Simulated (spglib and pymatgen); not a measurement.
**ScCoSn in Pnma**

```cif
data_Co4Sc4Sn4
_chemical_formula_sum 'Sc4 Co4 Sn4'
_space_group_name_H-M_alt 'Pnma'
_space_group_IT_number 62
_space_group_name_Hall '-P 2ac 2n'
_cell_length_a 6.87117
_cell_length_b 4.43031
_cell_length_c 7.37288
_cell_angle_alpha 90.000
_cell_angle_beta 90.000
_cell_angle_gamma 90.000
loop_
_atom_site_label
_atom_site_type_symbol
_atom_site_symmetry_multiplicity
_atom_site_Wyckoff_symbol
_atom_site_fract_x
_atom_site_fract_y
_atom_site_fract_z
_atom_site_occupancy
Sc1 Sc 4 c 0.01585 0.75000 0.22688 1
Co1 Co 4 c 0.15541 0.25000 0.43439 1
Sn1 Sn 4 c 0.27287 0.25000 0.09818 1
```

**Question.** Describe the stacking of atomic layers parallel to (010) and the surface mesh of an ideal cut.

**Answer.** Surface mesh 6.871 Å × 7.373 Å, angle 90.0°, area 50.66 Å². The stacking repeats (up to a lateral shift) every 4.430 Å. Layers (atoms within 0.1 Å grouped), per mesh:

| layer | height (Å) | atoms | gap to next (Å) |
|---|---|---|---|
| 1 | 0.00 | Co2 Sc2 Sn2 | 2.22 |
| 2 | 2.22 | Co2 Sc2 Sn2 | 2.22 |

The structure is the DFT-relaxed one (GGA, GGA+U or r2SCAN) of Materials Project entry mp-1102101. Worked out with spglib and pymatgen to 0.01 Å.
